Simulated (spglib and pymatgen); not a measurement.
This cell was written in a non-standard basis with a shifted origin.

```yaml
crystal:
  lattice:
    - [6.01221, 0.00000, 11.04894]
    - [-3.00611, 5.20673, 11.04894]
    - [0.00000, 0.00000, 11.04894]
  atoms:
    - { symbol: Ba, position: [0.13668, 0.91785, 0.07482] }
    - { symbol: Ba, position: [0.13668, 0.91785, 0.66806] }
    - { symbol: Ba, position: [0.47002, 0.58452, 0.54078] }
    - { symbol: Ba, position: [0.80335, 0.25118, 0.87144] }
    - { symbol: Ba, position: [0.47002, 0.58452, 0.20210] }
    - { symbol: Ga, position: [0.98400, 0.07054, 0.37144] }
    - { symbol: Ga, position: [0.80335, 0.25118, 0.20021] }
    - { symbol: Ga, position: [0.44206, 0.07054, 0.91338] }
    - { symbol: Ga, position: [0.98400, 0.61248, 0.82950] }
    - { symbol: Ga, position: [0.80335, 0.25118, 0.54267] }
    - { symbol: Sn, position: [0.47002, 0.58452, 0.87144] }
```

Find the space group, the conventional cell and the occupied Wyckoff positions.

Hexagonal, point group -6m2, Pearson symbol hP11; the primitive cell holds 11 atoms. Sites, in one of the equivalent choices of origin:

Space group P-6m2 (No. 187); a = b = 6.012 Å, c = 11.049 Å, α = β = 90.00°, γ = 120.00°

```csv
atom,site,symmetry,x,y,z
Ba,2g,3m.,0.0000,0.0000,0.3307
Ba,2i,3m.,0.6667,0.3333,0.2034
Ba,1c,-6m2,0.3333,0.6667,0.0000
Ga,3k,mm2,0.5140,0.0280,0.5000
Ga,2h,3m.,0.3333,0.6667,0.3288
Sn,1a,-6m2,0.0000,0.0000,0.0000
```

Coordinates from mp-568967 of the Materials Project (computed, not measured). Worked out with spglib and pymatgen to 0.01 Å.
